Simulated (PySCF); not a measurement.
Gas-phase reaction: 2 NbF5 + 5 CCl3F → 2 NbCl5 + 5 CClF3

Energies from PySCF, thermal terms from the rigid-rotor harmonic-oscillator model, ideal gas at 1 bar. † marks an energy on the PBE0/def2-TZVP geometry and frequencies; other levels use their own. All species are closed-shell singlets. Nb: scalar-relativistic def2 core potential, no spin-orbit coupling. The harmonic model lacks anharmonicity and excited electronic states, which grow with temperature; levels with a mode under 35 cm⁻¹ are left out. Soft modes under 120 cm⁻¹ make the harmonic entropy rough for NbF5, NbCl5.

ΔH° and ΔS° at 298 K: BLYP/def2-TZVP† -21 kJ, -8 J/K; HF/def2-TZVP† -249 kJ, -8 J/K; PBE/def2-SVP -142 kJ, -9 J/K; PBE0/def2-SVP† -238 kJ, -8 J/K.

Q: With the heat capacities included, give log10 K (1 bar) at 500, 600, 800, 1200, 1800 K from BLYP/def2-TZVP†, HF/def2-TZVP†, PBE/def2-SVP, PBE0/def2-SVP†.

A: 
```csv
T (K),BLYP/def2-TZVP†,HF/def2-TZVP†,PBE/def2-SVP,PBE0/def2-SVP†
500,1.6,25.5,14.2,24.4
600,1.1,21.1,11.6,20.1
800,0.5,15.4,8.3,14.7
1200,-0.2,9.8,5.0,9.3
1800,-0.7,5.9,2.7,5.6
```
